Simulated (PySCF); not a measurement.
Gas-phase reaction: 2 TiCl4 + H2 + O2 ⇌ 2 TiCl3OH + 2 Cl

Computed with PySCF (xtb for GFN2) and rigid-rotor harmonic-oscillator thermochemistry at 1 bar. † marks an energy on the PBE0/def2-TZVP geometry and frequencies; other levels use their own. 6-31G* has spherical d functions here. Open shells (unrestricted): O2 (multiplicity 3), Cl (multiplicity 2); the rest are closed-shell singlets. GFN2 has no spin-polarisation term. Spin-orbit splitting is ignored; it lowers the true energy and changes the entropy of Cl. TiCl3OH: computed as isolated molecules; such fragments, hydroxides, amides, oligomers or adducts are transient or little studied in the gas. Warning, point group unlike the PBE0 one: TiCl3OH (GFN2-xTB, HF/6-31G*).

PBE/def2-SVP gives ΔH°(298 K) = 45 kJ.

Question: What do BLYP/def2-TZVP†, GFN2-xTB, HF/6-31G* give?

Answer: BLYP/def2-TZVP†: 16 kJ; GFN2-xTB: -265 kJ; HF/6-31G*: -170 kJ. For scale, ΔH°(298 K) is 45 kJ at this level, -17 kJ at ωB97M-V/def2-TZVP†, and runs from -265 to 49 kJ over the 19 levels computed († marks an energy on the PBE0/def2-TZVP geometry).
